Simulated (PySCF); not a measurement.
Gas-phase reaction: 2 SiH2Br2 = SiH3Br + SiHBr3

Computed with PySCF and rigid-rotor harmonic-oscillator thermochemistry at 1 bar. Table values come from the NASA 1993 polynomials. † marks an energy on the PBE0/def2-TZVP geometry and frequencies. All species are closed-shell singlets. Br: all electrons, no relativistic terms. The table's entry may be an old estimate for SiH2Br2, SiH3Br, SiHBr3 (not checked at source).

M06-2X/def2-TZVP† gives ΔH°(298 K) = 3.4 kJ.

Problem. What does HF/def2-TZVP† give, and where does the table lie?

Solution. HF/def2-TZVP†: 7.5 kJ. Table: -0.4 kJ.
